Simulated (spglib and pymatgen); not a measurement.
Space group Pnma (No. 62); a = 5.7333 Å, b = 7.9748 Å, c = 5.4375 Å, α = β = γ = 90.00°

| atom | site | symmetry | x | y | z |
|---|---|---|---|---|---|
| Ho | 4c | .m. | 0.4379 | 0.2500 | 0.4802 |
| Sc | 4b | -1 | 0.0000 | 0.0000 | 0.5000 |
| O | 8d | 1 | 0.1924 | 0.0692 | 0.1896 |
| O | 4c | .m. | 0.0592 | 0.2500 | 0.6323 |

Which reflections appear in the electron diffraction pattern down [110]?

one of each Friedel pair, out to 0.74 1/Å (kinematic intensities, thin crystal, no double diffraction; above 0.5 % of the strongest):

```json
[
 {"hkl": "1 -1 1", "g (1/Å)": "0.283", "d (Å)": "3.536", "I (%)": "14"},
 {"hkl": "1 -1 -1", "g (1/Å)": "0.283", "d (Å)": "3.536", "I (%)": "14"},
 {"hkl": "002", "g (1/Å)": "0.368", "d (Å)": "2.719", "I (%)": "100"},
 {"hkl": "1 -1 2", "g (1/Å)": "0.426", "d (Å)": "2.348", "I (%)": "13"},
 {"hkl": "1 -1 -2", "g (1/Å)": "0.426", "d (Å)": "2.348", "I (%)": "13"},
 {"hkl": "2 -2 0", "g (1/Å)": "0.430", "d (Å)": "2.328", "I (%)": "18"},
 {"hkl": "2 -2 1", "g (1/Å)": "0.467", "d (Å)": "2.140", "I (%)": "6.7"},
 {"hkl": "2 -2 -1", "g (1/Å)": "0.467", "d (Å)": "2.140", "I (%)": "6.7"},
 {"hkl": "1 -1 3", "g (1/Å)": "0.592", "d (Å)": "1.689", "I (%)": "6.5"},
 {"hkl": "1 -1 -3", "g (1/Å)": "0.592", "d (Å)": "1.689", "I (%)": "6.5"},
 {"hkl": "3 -3 1", "g (1/Å)": "0.670", "d (Å)": "1.492", "I (%)": "24"},
 {"hkl": "3 -3 -1", "g (1/Å)": "0.670", "d (Å)": "1.492", "I (%)": "24"},
 {"hkl": "2 -2 3", "g (1/Å)": "0.699", "d (Å)": "1.430", "I (%)": "1.7"},
 {"hkl": "2 -2 -3", "g (1/Å)": "0.699", "d (Å)": "1.430", "I (%)": "1.7"},
 {"hkl": "004", "g (1/Å)": "0.736", "d (Å)": "1.359", "I (%)": "29"}
]
```

Structure: Materials Project mp-31121, relaxed with DFT. By spglib and pymatgen, symprec 0.01 Å.
